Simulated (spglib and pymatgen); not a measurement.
ErAgGe in P-62m

```cif
data_Ag3Er3Ge3
_chemical_formula_sum 'Er3 Ag3 Ge3'
_space_group_name_H-M_alt 'P-62m'
_space_group_IT_number 189
_space_group_name_Hall 'P -6 -2'
_cell_length_a 7.06937
_cell_length_b 7.06937
_cell_length_c 4.16943
_cell_angle_alpha 90.000
_cell_angle_beta 90.000
_cell_angle_gamma 120.000
loop_
_atom_site_label
_atom_site_type_symbol
_atom_site_symmetry_multiplicity
_atom_site_Wyckoff_symbol
_atom_site_fract_x
_atom_site_fract_y
_atom_site_fract_z
_atom_site_occupancy
Er1 Er 3 f 0.00000 0.58370 0.00000 1
Ag1 Ag 3 g 0.74878 0.74878 0.50000 1
Ge1 Ge 1 a 0.00000 0.00000 0.00000 1
Ge2 Ge 2 d 0.33333 0.66667 0.50000 1
```

### Question
How many optical modes are there at Γ, of which symmetry, and which show in IR and Raman spectra?

### Answer
Point group -6m2, 9 atoms in the primitive cell, 27 modes. Γ = 2A1' + 2A2' + 7E' + A1'' + 4A2'' + 2E''. Acoustic: E' + A2''. IR active: 6E' + 3A2''. Raman active: 2A1' + 6E' + 2E''. Silent: 2A2' + A1''. (Labels as in phonopy's character tables, standard setting.)

### Question
State what symmetry allows for the dielectric, piezoelectric and elastic tensors.

### Answer
- Point group = -6m2
- Centre of inversion = no
- Chiral (Sohncke) group = no
- Spontaneous polarisation = forbidden
- Dielectric tensor = 2 independent; non-zero ε11, ε22, ε33
- Piezoelectric tensor = 1 independent; non-zero d11, d12, d26
- Elastic tensor = 5 independent; non-zero C11, C12, C13, C22, C23, C33, C44, C55, C66

(Cartesian frame: a along x, b in the xy plane; Voigt indices.)

Coordinates from mp-570026 of the Materials Project (computed, not measured). By spglib and pymatgen, symprec 0.01 Å.
